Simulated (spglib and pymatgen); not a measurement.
**BaCdAs₂O₇ in P-1**

Space group P-1 (No. 2); a = 5.9235 Å, b = 7.4707 Å, c = 7.9011 Å, α = 100.58°, β = 90.72°, γ = 97.35°

| atom | site | symmetry | x | y | z |
|---|---|---|---|---|---|
| Ba | 2i | 1 | 0.2980 | 0.7248 | 0.0696 |
| Cd | 2i | 1 | 0.6875 | 0.1636 | 0.3969 |
| As | 2i | 1 | 0.1866 | 0.2238 | 0.1870 |
| As | 2i | 1 | 0.2107 | 0.3308 | 0.6002 |
| O | 2i | 1 | 0.0592 | 0.7709 | 0.3761 |
| O | 2i | 1 | 0.2142 | 0.3547 | 0.0321 |
| O | 2i | 1 | 0.2185 | 0.3852 | 0.3871 |
| O | 2i | 1 | 0.4064 | 0.0938 | 0.1821 |
| O | 2i | 1 | 0.4099 | 0.1811 | 0.6093 |
| O | 2i | 1 | 0.7151 | 0.4576 | 0.2778 |
| O | 2i | 1 | 0.9230 | 0.0992 | 0.1752 |

### Question
How many optical modes are there at Γ, of which symmetry, and which show in IR and Raman spectra?

### Answer
Point group -1, 22 atoms in the primitive cell, 66 modes. Γ = 33Ag + 33Au. Acoustic: 3Au. IR active: 30Au. Raman active: 33Ag. Silent: none. (Labels as in phonopy's character tables, standard setting.)

The structure is the DFT-relaxed one (GGA, GGA+U or r2SCAN) of Materials Project entry mp-1190335. Worked out with spglib and pymatgen to 0.01 Å.
